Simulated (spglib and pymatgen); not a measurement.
Input:

```
CELL_PARAMETERS angstrom
      0.00000     3.58658     3.58658
      3.58658     0.00000     3.58658
      3.58658     3.58658     0.00000
ATOMIC_POSITIONS crystal
  Y  0.00000 0.00000 0.00000
  Y  0.25000 0.25000 0.25000
  Co 0.62500 0.62500 0.12500
  Co 0.62500 0.12500 0.62500
  Co 0.62500 0.62500 0.62500
  Co 0.12500 0.62500 0.62500
```

Q: Determine the space group and list the independent atoms.

A: Cubic, point group m-3m, Pearson symbol cF24, cubic Laves (MgCu2 type) structure; the primitive cell holds 6 atoms. Sites, in one of the equivalent choices of origin:

Space group Fd-3m, origin choice 1 (No. 227); a = b = c = 7.1732 Å, α = β = γ = 90.00°

```json
[
 {"atom": "Y", "site": "8b", "symmetry": "-43m", "x": "0.5000", "y": "0.5000", "z": "0.5000"},
 {"atom": "Co", "site": "16c", "symmetry": ".-3m", "x": "0.1250", "y": "0.1250", "z": "0.1250"}
]
```

The structure is the DFT-relaxed one (GGA, GGA+U or r2SCAN) of Materials Project entry mp-1294. Worked out with spglib and pymatgen to 0.01 Å.
